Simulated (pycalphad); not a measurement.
Computed with pycalphad from the COST 507 light-alloy database (1999), at 1 atm. The data set is of 1999 and partly superseded. Phase fractions are per mole of atoms.

**Question.** Give the equilibrium state of Al-17.97Mn (at.%) at 952 °C.

**Answer.** LIQUID, fraction 0.772, with 15.4 Mn at.%; AL11MN4, fraction 0.228, with 26.7 Mn at.%.

**Question.** Give the equilibrium state of Al-17.97Mn (at.%) at 277 °C.

**Answer.** 
```
T = 550.00 K, P = 101325 Pa, N = 1 mol of atoms
G = -33739 J/mol, H = -12533 J/mol, S = 38.56 J/(mol K)  (SER reference)
chemical potentials (J/mol): Al -23495, Mn -80501
phase             fraction      x(Al)      x(Mn)
AL4MN               0.6447     0.8000     0.2000
AL6MN               0.3552     0.8571     0.1429
```

Database names, with the compositions (at.%) that they take in these runs: AL11MN4: Al 73 Mn 27; AL4MN: Al 80 Mn 20; AL6MN: Al 86 Mn 14.
